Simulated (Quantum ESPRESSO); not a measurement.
One base run on CoAl (P1, 2 atoms in the cell) and variants with one or two settings moved

```xyz
2
Lattice="2.8600 0.0000 0.0000 0.0000 2.8600 0.0000 0.0000 0.0000 2.8600" Properties=species:S:1:pos:R:3 pbc="T T T"
Al     1.4466     1.3920     1.4284
Co    -0.0166     0.0380     0.0016
```

Base run A: PBE, PSlibrary ultrasoft (PBE) pseudopotentials (Quantum ESPRESSO), self-consistent single point.

Its settings: ecutwfc = 50 Ry; ecutrho = 300 Ry; occupations = smearing; smearing = gaussian; degauss = 0.019992 Ry; potentials = {Al: Al.pbe-n-rrkjus_psl.1.0.0.UPF, Co: Co.pbe-n-rrkjus_psl.1.0.0.UPF}; K_POINTS = automatic 12 12 12 0 0 0; conv_thr = 1e-10 Ry.

The starting cell has typed, rounded lattice constants, without a prior relaxation at this level. Its atoms were displaced at random from the sites of space group no. 221. Spin polarisation is off.

ΔF is the free energy per atom less that of run A. A dash stands where there is no value to compare (another energy zero or no entropy term, no result, no spin, no clean gap, or a mesh too coarse for one). Total energies depend on the potentials, the functional and any Hubbard or dispersion term, so they are compared only between runs that share all of them.

Run A gave: pressure (GPa) -1.38; largest force (eV/Å) 0.598; k-points 868.

Runs:
- B: conv_thr: 1e-10 Ry → 7.3e-07 Ry
- C: ecutrho: 300 Ry → 250 Ry
- D: degauss: 0.019992 Ry → 0.0073499 Ry; K_POINTS: automatic 12 12 12 0 0 0 → automatic 11 11 11 0 0 0
- E: nosym: default → true
- F: nbnd: default → 22
- G: degauss: 0.019992 Ry → 0.000146997 Ry
- H: ecutwfc: 50 Ry → 88 Ry; ecutrho: 300 Ry → 528 Ry
- I: mixing_beta: default → 0.1
- J: input_dft: default → vdw-df-ob86 [optB86b-vdW]
- K: conv_thr: 1e-10 Ry → 1e-13 Ry

**Question.** What does run G change against A?

**Answer.** The free energy goes up by 8.4 meV/atom, the pressure goes from -1.38 to -1.63 GPa and the largest force hardly changes (0.598 to 0.597 eV/Å).

**Question.** What does run D change against A?

**Answer.** The free energy rises by 7.8 meV/atom, the pressure goes from -1.38 to -1.57 GPa and the largest force moves little (0.598 to 0.597 eV/Å).

```
run  ΔF (meV/atom)  pressure (GPa)  largest force (eV/Å)  k-points
---  -------------  --------------  --------------------  --------
A             0.00           -1.38                 0.598       868
B             0.00           -0.99                 0.598       868
C            -0.04           -1.38                 0.598       868
D              7.8           -1.57                 0.597       666
E             0.00           -1.39                 0.598       868
F             0.00           -1.40                 0.598       868
G              8.4           -1.63                 0.597       868
H             -8.8           -0.70                 0.598       868
I             0.00           -1.40                 0.598       868
J                –           -3.87                 0.584       868
K             0.00           -1.39                 0.598       868
```
